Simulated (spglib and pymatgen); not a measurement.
Space group I4mm (No. 107); a = b = 3.870 Å, c = 12.567 Å, α = β = γ = 90.00°

```csv
atom,site,symmetry,x,y,z
Sr,2a,4mm,0.0000,0.0000,0.6396
La,2a,4mm,0.0000,0.0000,0.3602
Cu,2a,4mm,0.0000,0.0000,0.0019
O,4b,2mm.,0.0000,0.5000,0.4944
O,2a,4mm,0.0000,0.0000,0.8355
O,2a,4mm,0.0000,0.0000,0.1738
```

All O atoms are moved by 0.15 Å along [110], the rest is kept.

Task: Give the symmetry of the changed crystal and its independent sites.

Result: Monoclinic, point group m (order 2, from 8), Pearson symbol mS14. (No energy is implied.) Sites in one of the equivalent settings:

Space group Cm (No. 8); a = b = 5.473 Å, c = 6.853 Å, α = γ = 90.00°, β = 113.53°

```csv
atom,site,symmetry,x,y,z
Sr,2a,m,0.1396,0.5000,0.2792
La,2a,m,0.3602,0.0000,0.7205
Cu,2a,m,0.0019,0.0000,0.0038
O,4b,1,0.2170,0.2500,0.9889
O,2a,m,0.3081,0.5000,0.6710
O,2a,m,0.1464,0.0000,0.3477
```

Structure: Materials Project mp-1218202, relaxed with DFT. (spglib and pymatgen; tolerance 0.01 Å.)
